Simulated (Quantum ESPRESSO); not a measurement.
# Cs₂RbYCl₆ (Fm-3m) under strain

```xyz
10
Lattice="0.0000 5.7871 5.7871 5.7871 0.0000 5.7871 5.7871 5.7871 0.0000" Properties=species:S:1:pos:R:3 pbc="T T T"
Cs     8.6807     8.6807     8.6807
Cs     2.8936     2.8936     2.8936
Rb     5.7871     5.7871     5.7871
Y      0.0000     0.0000     0.0000
Cl     2.6452     5.7871     5.7871
Cl     8.9291     5.7871     5.7871
Cl     5.7871     2.6452     5.7871
Cl     5.7871     8.9291     5.7871
Cl     5.7871     5.7871     2.6452
Cl     5.7871     5.7871     8.9291
```
The cell comes from the Materials Project (a computed structure). It is Cs2RbYCl6 in Fm-3m; whether this form has been observed was not checked. Stability against distortions was not tested. The run has no spin polarisation.

Isotropic strain: all lattice vectors are scaled together, so the volume changes by about three times as much; fractional positions kept.

Method: field gradients by PBE PAW (JTH datasets; density from pw.x of a modified build of Quantum ESPRESSO, gradients reconstructed from it by a script), 25 Ha, k-mesh 4×4×4 through Γ. Values are those of the named site's first atom. Cores are frozen. Against all-electron runs on small test molecules, this scheme's |Vzz| missed by −3 to −9 % on Cl. Cs, Rb, Y had no test against all-electron runs. Spin–orbit coupling is left out, a limit on Cs.

Unchanged cell: Vzz Cl (a.u.) = 0.309.

### Question
How do these values move along the path (lattice scale factor: 0.98, 1.02)?

### Answer
```csv
lattice scale factor,Vzz Cl (a.u.)
0.98,0.213
1,0.309
1.02,0.399
```
